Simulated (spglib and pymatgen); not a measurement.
This cell was written in a non-standard basis with a shifted origin.

```yaml
crystal:
  lattice:
    - [-6.30512, 1.52166, -2.89281]
    - [-4.14560, 3.60584, -4.50004]
    - [10.16872, -10.92513, 3.10159]
  atoms:
    - { symbol: Nb, position: [0.29928, 0.88841, 0.96318] }
    - { symbol: Nb, position: [0.99421, 0.90441, 0.28425] }
    - { symbol: Nb, position: [0.62245, 0.45915, 0.21075] }
    - { symbol: Nb, position: [0.36597, 0.34967, 0.35775] }
    - { symbol: Nb, position: [0.68914, 0.92041, 0.60532] }
    - { symbol: S, position: [0.73018, 0.43842, 0.08229] }
    - { symbol: S, position: [0.25824, 0.37040, 0.48621] }
    - { symbol: Se, position: [0.05048, 0.30972, 0.63329] }
    - { symbol: Se, position: [0.93794, 0.49910, 0.93521] }
```

Find the space group, the conventional cell and the occupied Wyckoff positions.

Monoclinic, point group 2/m, Pearson symbol mS18; the primitive cell holds 9 atoms. Sites, in one of the equivalent choices of origin:

Space group C2/m (No. 12); a = 13.790 Å, b = 3.404 Å, c = 9.582 Å, α = γ = 90.00°, β = 133.02°

```csv
atom,site,symmetry,x,y,z
Nb,2a,2/m,0.0000,0.0000,0.0000
Nb,4i,m,0.3718,0.0000,0.0735
Nb,4i,m,0.3051,0.0000,0.6789
Se,4i,m,0.0563,0.0000,0.3490
S,4i,m,0.2640,0.0000,0.2020
```

Coordinates from mp-1220382 of the Materials Project (computed, not measured). (spglib and pymatgen; tolerance 0.01 Å.)
